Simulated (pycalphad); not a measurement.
Computed with pycalphad from the COST 507 light-alloy database (1999), at 1 atm. These are 1990s assessments: newer ones move some temperatures and phases. Kinetics are ignored, which matters at the lower temperatures.

Fe-24.1Al (at.%): equilibrium cooling sequence

```csv
T (K),phases above,phases below
1776.4,liquid,bcc + liquid
1766.7,bcc + liquid,bcc
1212 ± 4,bcc,ordered bcc (B2)
```

Changes were sought between steps of 100 K, so a narrower field can be missed.
